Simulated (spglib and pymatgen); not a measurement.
Y₇Co₆Sn₂₃: a form to analyse

```cif
data_Co6Sn23Y7
_chemical_formula_sum 'Y7 Co6 Sn23'
_space_group_name_H-M_alt 'P-3m1'
_space_group_IT_number 164
_space_group_name_Hall '-P 3 2"'
_cell_length_a 9.68536
_cell_length_b 9.68536
_cell_length_c 9.86147
_cell_angle_alpha 90.000
_cell_angle_beta 90.000
_cell_angle_gamma 120.000
loop_
_atom_site_label
_atom_site_type_symbol
_atom_site_symmetry_multiplicity
_atom_site_Wyckoff_symbol
_atom_site_fract_x
_atom_site_fract_y
_atom_site_fract_z
_atom_site_occupancy
Y1 Y 1 a 0.00000 0.00000 0.00000 1
Y2 Y 6 i 0.04490 0.52245 0.30650 1
Co1 Co 6 i 0.33400 0.16700 0.19640 1
Sn1 Sn 1 b 0.00000 0.00000 0.50000 1
Sn2 Sn 6 i 0.11640 0.23280 0.27560 1
Sn3 Sn 6 g 0.00000 0.34690 0.00000 1
Sn4 Sn 6 i 0.43830 0.21915 0.45000 1
Sn5 Sn 2 d 0.66667 0.33333 0.18060 1
Sn6 Sn 2 d 0.33333 0.66667 0.11280 1
```

### Question
Which lines does a powder of this crystal give with neutron radiation (λ = 1.5401 Å)?

### Answer
Simulated powder pattern, neutron, λ = 1.5401 Å (kinematic, ideal powder, no thermal factors, coherent scattering alone; the 30 strongest lines at most, above 1 %, up to 2θ = 90°):

```json
[
 {"2θ (°)": "32.89", "I/Imax (%)": "18", "hkl": "(1 1 -2 3)"},
 {"2θ (°)": "33.27", "I/Imax (%)": "100", "hkl": "(0 3 -3 1)+(3 0 -3 1)"},
 {"2θ (°)": "33.57", "I/Imax (%)": "62", "hkl": "(1 2 -3 2)+(2 1 -3 2)"},
 {"2θ (°)": "34.63", "I/Imax (%)": "49", "hkl": "(2 0 -2 3)+(0 2 -2 3)"},
 {"2θ (°)": "36.40", "I/Imax (%)": "11", "hkl": "(0004)"},
 {"2θ (°)": "36.92", "I/Imax (%)": "50", "hkl": "(3 0 -3 2)+(0 3 -3 2)"},
 {"2θ (°)": "37.09", "I/Imax (%)": "25", "hkl": "(2 2 -4 0)"},
 {"2θ (°)": "38.00", "I/Imax (%)": "25", "hkl": "(0 1 -1 4)+(1 0 -1 4)"},
 {"2θ (°)": "41.50", "I/Imax (%)": "17", "hkl": "(2 2 -4 2)"},
 {"2θ (°)": "44.10", "I/Imax (%)": "12", "hkl": "(4 0 -4 1)+(0 4 -4 1)"},
 {"2θ (°)": "47.85", "I/Imax (%)": "15", "hkl": "(3 1 -4 3)+(1 3 -4 3)"},
 {"2θ (°)": "54.75", "I/Imax (%)": "10", "hkl": "(1 2 -3 5)+(2 1 -3 5)"},
 {"2θ (°)": "56.98", "I/Imax (%)": "42", "hkl": "(3 3 -6 0)"},
 {"2θ (°)": "57.08", "I/Imax (%)": "24", "hkl": "(0 3 -3 5)+(3 0 -3 5)"},
 {"2θ (°)": "57.57", "I/Imax (%)": "12", "hkl": "(4 1 -5 3)+(1 4 -5 3)"},
 {"2θ (°)": "58.01", "I/Imax (%)": "22", "hkl": "(5 0 -5 2)+(0 5 -5 2)"},
 {"2θ (°)": "61.01", "I/Imax (%)": "46", "hkl": "(2 3 -5 4)+(3 2 -5 4)"},
 {"2θ (°)": "65.28", "I/Imax (%)": "16", "hkl": "(2 4 -6 3)+(4 2 -6 3)"},
 {"2θ (°)": "65.84", "I/Imax (%)": "30", "hkl": "(3 0 -3 6)+(0 3 -3 6)"},
 {"2θ (°)": "67.61", "I/Imax (%)": "21", "hkl": "(6 0 -6 1)+(0 6 -6 1)"},
 {"2θ (°)": "68.43", "I/Imax (%)": "18", "hkl": "(1 5 -6 3)+(5 1 -6 3)"},
 {"2θ (°)": "69.53", "I/Imax (%)": "16", "hkl": "(3 3 -6 4)"},
 {"2θ (°)": "70.56", "I/Imax (%)": "9.6", "hkl": "(4 2 -6 4)+(2 4 -6 4)"},
 {"2θ (°)": "70.71", "I/Imax (%)": "10", "hkl": "(2 5 -7 1)+(5 2 -7 1)"},
 {"2θ (°)": "76.54", "I/Imax (%)": "14", "hkl": "(2 5 -7 3)+(5 2 -7 3)"},
 {"2θ (°)": "77.11", "I/Imax (%)": "12", "hkl": "(4 2 -6 5)+(2 4 -6 5)"},
 {"2θ (°)": "84.94", "I/Imax (%)": "11", "hkl": "(6 0 -6 5)+(0 6 -6 5)"},
 {"2θ (°)": "85.72", "I/Imax (%)": "15", "hkl": "(2 6 -8 2)+(6 2 -8 2)"},
 {"2θ (°)": "86.11", "I/Imax (%)": "15", "hkl": "(0 3 -3 8)+(3 0 -3 8)"},
 {"2θ (°)": "86.32", "I/Imax (%)": "21", "hkl": "(5 3 -8 3)+(7 0 -7 3)"}
]
```

The structure is the DFT-relaxed one (GGA, GGA+U or r2SCAN) of Materials Project entry mp-1198642. Worked out with spglib and pymatgen to 0.01 Å.
